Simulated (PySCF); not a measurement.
Ga(F)2(Me)(OH2) (CH5F2GaO), SMILES O.[CH3][Ga]([F])[F] (of its parts, which are bonded in the computed structure), neutral, multiplicity 1.

Geometry: B3LYP-D3(BJ)/def2-SVP. The structure was generated by enumeration; whether it is a known compound was not checked.

Method: HF/def2-TZVP (PySCF).

Gas-phase values at a fixed geometry.

Computed frontier levels, gap, dipole moment and polarisability:
* **highest occupied level**: -12.18 eV
* **lowest empty level**: 2.75 eV
* **orbital gap**: 14.93 eV
* **dipole moment**: 2.76 D
* **quadrupole, principal values (traceless, Buckingham form, about the centre of nuclear charge)**: -7.96, -6.07, 14.03 D·Å
* **mean static polarisability**: 38.1 bohr³ (5.65 Å³)
* **polarisability, principal values**: 34.3, 36.7, 43.3 bohr³
